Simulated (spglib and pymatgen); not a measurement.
The cell below is in an arbitrary setting: basis, origin, orientation and order of atoms are not standard.

```cif
data_Bi2Er3Ho3Mn
_chemical_formula_sum 'Bi2 Er3 Ho3 Mn1'
_space_group_name_H-M_alt 'P 1'
_space_group_IT_number 1
_cell_length_a 4.24937
_cell_length_b 8.25246
_cell_length_c 8.25246
_cell_angle_alpha 120.000
_cell_angle_beta 90.000
_cell_angle_gamma 90.000
loop_
_space_group_symop_operation_xyz
  'x, y, z'
loop_
_atom_site_label
_atom_site_type_symbol
_atom_site_fract_x
_atom_site_fract_y
_atom_site_fract_z
_atom_site_occupancy
Bi1 Bi 0.79935 0.65653 0.99164 1
Bi2 Bi 0.79935 0.32319 0.32497 1
Er1 Er 0.29935 0.98986 0.05081 1
Er2 Er 0.29935 0.59736 0.26581 1
Er3 Er 0.29935 0.38236 0.65831 1
Ho1 Ho 0.79935 0.98986 0.42537 1
Ho2 Ho 0.79935 0.22280 0.89125 1
Ho3 Ho 0.79935 0.75692 0.65831 1
Mn1 Mn 0.29935 0.98986 0.65831 1
```

Problem. Reduce this cell to its standard setting and name the space group.

Solution. Hexagonal, point group -6m2, Pearson symbol hP9; the primitive cell holds 9 atoms. Sites, in one of the equivalent choices of origin:

Space group P-62m (No. 189); a = 8.2525 Å, b = 8.2525 Å, c = 4.2494 Å, α = 90.00°, β = 90.00°, γ = 120.00°

```json
[
 {"atom": "Ho", "site": "3f", "symmetry": "m2m", "x": "0.2329", "y": "0.2329", "z": "0.0000"},
 {"atom": "Er", "site": "3g", "symmetry": "m2m", "x": "0.6075", "y": "0.6075", "z": "0.5000"},
 {"atom": "Mn", "site": "1b", "symmetry": "-62m", "x": "0.0000", "y": "0.0000", "z": "0.5000"},
 {"atom": "Bi", "site": "2c", "symmetry": "-6..", "x": "0.3333", "y": "0.6667", "z": "0.0000"}
]
```

Coordinates from mp-1224001 of the Materials Project (computed, not measured). (spglib and pymatgen; tolerance 0.01 Å.)
